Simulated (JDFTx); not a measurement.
An input for JDFTx (a modified build) (Co(111), CANDLE, water, 1 M KF; bohr, hartree) and the course of its log:

```
lattice \
  4.6946188891 2.3473094351 0.0000000000 \
  0.0000000000 4.0656592077 0.0000000000 \
  0.0000000000 0.0000000000 41.7629473542
coords-type Lattice
ion Co 0.0000000000 0.0000000000 -0.1376749190 0
ion Co 0.3333333333 0.3333333333 -0.0458916400 0
ion Co 0.6666666667 0.6666666667 0.0458916400 0
ion Co 0.0000000000 0.0000000000 0.1376749190 0
ion-species pseudo/co_pbe_v1.2.upf
elec-cutoff 20 100
elec-ex-corr gga-PBE
coulomb-interaction Slab 001
coulomb-truncation-embed 0 0 0
kpoint-folding 12 12 1
elec-smearing Fermi 0.004
elec-n-bands 48
spintype z-spin
elec-initial-magnetization 6.8 no
initial-magnetic-moments Co 1.7 1.7 1.7 1.7
elec-initial-charge +0.0534
electronic-scf nIterations 100 energyDiffThreshold 1e-08 mixFraction 0.3
fluid LinearPCM
pcm-variant CANDLE
fluid-solvent H2O
fluid-cation K+ 1
fluid-anion F- 1
fluid-minimize nIterations 400 knormThreshold 1e-11
wavefunction read f0.wfns
elec-initial-eigenvals f0.eigenvals
fluid-initial-state f0.fluidState
dump-name f0_q0.$VAR
dump End State Ecomponents EigStats BandEigs Forces ElecDensity IonicPositions Fillings Kpoints Dtot FluidDebug BoundCharge FluidDensity
```

```
[one cycle in 5 is shown, and the last three; fluid-solver lines are left out]
	FillingsUpdate:  mu: -0.105031836  nElectrons: 68.053400  magneticMoment: [ Abs: 7.61547  Tot: +6.88096 ]
SCF: Cycle:  0   F: -593.734697548969052   dF: +1.023e+00   |Residual|: 4.460e-01   |deigs|: 2.637e-03
	FillingsUpdate:  mu: -0.147035820  nElectrons: 68.053400  magneticMoment: [ Abs: 7.70713  Tot: +6.87412 ]
SCF: Cycle:  5   F: -594.757953565424600   dF: -2.823e-03   |Residual|: 1.152e-02   |deigs|: 5.290e-03
	FillingsUpdate:  mu: -0.161688739  nElectrons: 68.053400  magneticMoment: [ Abs: 7.65332  Tot: +6.88738 ]
SCF: Cycle: 10   F: -594.759257516883167   dF: -4.361e-05   |Residual|: 1.799e-03   |deigs|: 2.134e-03
	FillingsUpdate:  mu: -0.163686668  nElectrons: 68.053400  magneticMoment: [ Abs: 7.64461  Tot: +6.89765 ]
SCF: Cycle: 15   F: -594.759306879623182   dF: -1.185e-06   |Residual|: 5.676e-04   |deigs|: 3.843e-04
	FillingsUpdate:  mu: -0.162815387  nElectrons: 68.053400  magneticMoment: [ Abs: 7.64276  Tot: +6.89708 ]
SCF: Cycle: 20   F: -594.759309493063824   dF: -8.297e-07   |Residual|: 3.167e-04   |deigs|: 2.102e-04
	FillingsUpdate:  mu: -0.162575142  nElectrons: 68.053400  magneticMoment: [ Abs: 7.64266  Tot: +6.89568 ]
SCF: Cycle: 25   F: -594.759309624623711   dF: -2.916e-08   |Residual|: 1.306e-04   |deigs|: 1.665e-04
	FillingsUpdate:  mu: -0.162622052  nElectrons: 68.053400  magneticMoment: [ Abs: 7.64274  Tot: +6.89561 ]
SCF: Cycle: 30   F: -594.759309710768775   dF: -2.014e-08   |Residual|: 6.695e-05   |deigs|: 1.465e-05
	FillingsUpdate:  mu: -0.162633470  nElectrons: 68.053400  magneticMoment: [ Abs: 7.64272  Tot: +6.89558 ]
SCF: Cycle: 35   F: -594.759309707551438   dF: +2.515e-08   |Residual|: 6.993e-05   |deigs|: 1.345e-05
	FillingsUpdate:  mu: -0.162658595  nElectrons: 68.053400  magneticMoment: [ Abs: 7.64272  Tot: +6.89557 ]
SCF: Cycle: 40   F: -594.759309715871950   dF: +9.449e-09   |Residual|: 5.721e-05   |deigs|: 2.467e-05
	FillingsUpdate:  mu: -0.162664253  nElectrons: 68.053400  magneticMoment: [ Abs: 7.64272  Tot: +6.89556 ]
SCF: Cycle: 45   F: -594.759309683897868   dF: +2.902e-08   |Residual|: 1.044e-04   |deigs|: 2.766e-05
	FillingsUpdate:  mu: -0.162656957  nElectrons: 68.053400  magneticMoment: [ Abs: 7.64272  Tot: +6.89556 ]
SCF: Cycle: 50   F: -594.759309529896086   dF: +2.039e-07   |Residual|: 2.264e-04   |deigs|: 3.245e-05
	FillingsUpdate:  mu: -0.162645349  nElectrons: 68.053400  magneticMoment: [ Abs: 7.64272  Tot: +6.89556 ]
SCF: Cycle: 55   F: -594.759309718465943   dF: -5.607e-08   |Residual|: 6.305e-05   |deigs|: 3.441e-05
	FillingsUpdate:  mu: -0.162634837  nElectrons: 68.053400  magneticMoment: [ Abs: 7.64273  Tot: +6.89556 ]
SCF: Cycle: 60   F: -594.759309733782743   dF: -2.040e-08   |Residual|: 2.472e-05   |deigs|: 1.128e-05
	FillingsUpdate:  mu: -0.162630498  nElectrons: 68.053400  magneticMoment: [ Abs: 7.64273  Tot: +6.89556 ]
SCF: Cycle: 65   F: -594.759309732193401   dF: +9.912e-10   |Residual|: 1.868e-05   |deigs|: 4.098e-06
	FillingsUpdate:  mu: -0.162672778  nElectrons: 68.053400  magneticMoment: [ Abs: 7.64273  Tot: +6.89556 ]
SCF: Cycle: 70   F: -594.759309692150055   dF: +3.744e-08   |Residual|: 7.755e-05   |deigs|: 4.122e-05
	FillingsUpdate:  mu: -0.162646466  nElectrons: 68.053400  magneticMoment: [ Abs: 7.64273  Tot: +6.89556 ]
SCF: Cycle: 75   F: -594.759309718973213   dF: -2.303e-08   |Residual|: 6.069e-05   |deigs|: 1.927e-05
	FillingsUpdate:  mu: -0.162635052  nElectrons: 68.053400  magneticMoment: [ Abs: 7.64273  Tot: +6.89556 ]
SCF: Cycle: 80   F: -594.759309734022963   dF: -1.783e-08   |Residual|: 2.334e-05   |deigs|: 1.025e-05
	FillingsUpdate:  mu: -0.162631300  nElectrons: 68.053400  magneticMoment: [ Abs: 7.64273  Tot: +6.89556 ]
SCF: Cycle: 85   F: -594.759309735304441   dF: -1.030e-09   |Residual|: 1.841e-05   |deigs|: 3.711e-06
	FillingsUpdate:  mu: -0.162653838  nElectrons: 68.053400  magneticMoment: [ Abs: 7.64273  Tot: +6.89556 ]
SCF: Cycle: 90   F: -594.759309621908642   dF: +1.122e-07   |Residual|: 1.649e-04   |deigs|: 2.260e-05
	FillingsUpdate:  mu: -0.162643930  nElectrons: 68.053400  magneticMoment: [ Abs: 7.64273  Tot: +6.89556 ]
SCF: Cycle: 95   F: -594.759309718388295   dF: -1.365e-07   |Residual|: 6.188e-05   |deigs|: 1.023e-05
	FillingsUpdate:  mu: -0.162630144  nElectrons: 68.053400  magneticMoment: [ Abs: 7.64273  Tot: +6.89556 ]
SCF: Cycle: 97   F: -594.759309734159274   dF: -6.947e-10   |Residual|: 1.487e-05   |deigs|: 5.040e-06
	FillingsUpdate:  mu: -0.162654043  nElectrons: 68.053400  magneticMoment: [ Abs: 7.64273  Tot: +6.89556 ]
SCF: Cycle: 98   F: -594.759309588776432   dF: +1.454e-07   |Residual|: 1.902e-04   |deigs|: 2.370e-05
	FillingsUpdate:  mu: -0.162644314  nElectrons: 68.053400  magneticMoment: [ Abs: 7.64273  Tot: +6.89556 ]
SCF: Cycle: 99   F: -594.759309717916267   dF: -1.291e-07   |Residual|: 6.288e-05   |deigs|: 9.780e-06
SCF: None of the convergence criteria satisfied after 100 iterations.
IonicMinimize: Iter:   0  F: -594.759309717916267  |grad|_K:  0.000e+00
IonicMinimize: Converged (|grad|_K<1.000000e-04).
```

This run gave no converged result. The loop ran out of cycles short of its threshold. It has stalled and not diverged: the last ten energies span 2e-07 Ha, so the total is near its end, but levels, forces and charges aren't shown converged.
